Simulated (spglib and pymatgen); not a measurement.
Sr3Hg2 in P4/mbm

```cif
data_Hg4Sr6
_chemical_formula_sum 'Sr6 Hg4'
_space_group_name_H-M_alt 'P4/mbm'
_space_group_IT_number 127
_space_group_name_Hall '-P 4 2ab'
_cell_length_a 9.01208
_cell_length_b 9.01208
_cell_length_c 4.49416
_cell_angle_alpha 90.000
_cell_angle_beta 90.000
_cell_angle_gamma 90.000
loop_
_atom_site_label
_atom_site_type_symbol
_atom_site_symmetry_multiplicity
_atom_site_Wyckoff_symbol
_atom_site_fract_x
_atom_site_fract_y
_atom_site_fract_z
_atom_site_occupancy
Sr1 Sr 2 a 0.00000 0.00000 0.00000 1
Sr2 Sr 4 h 0.34727 0.15273 0.50000 1
Hg1 Hg 4 g 0.14323 0.35677 0.00000 1
```

What layers does a cut along (101) meet, and what is the surface unit cell?

Surface mesh 9.012 Å × 10.071 Å, angle 90.0°, area 90.76 Å². The stacking repeats (up to a lateral shift) every 4.022 Å. Layers (atoms within 0.1 Å grouped), per mesh:

| layer | height (Å) | atoms | gap to next (Å) |
|---|---|---|---|
| 1 | 0.02 | Sr Hg | 0.60 |
| 2 | 0.61 | Sr | 0.60 |
| 3 | 1.21 | Hg Sr | 0.82 |
| 4 | 2.03 | Sr Hg | 0.60 |
| 5 | 2.63 | Sr | 0.60 |
| 6 | 3.22 | Hg Sr | 0.82 |

Coordinates from mp-13427 of the Materials Project (computed, not measured). (spglib and pymatgen; tolerance 0.01 Å.)
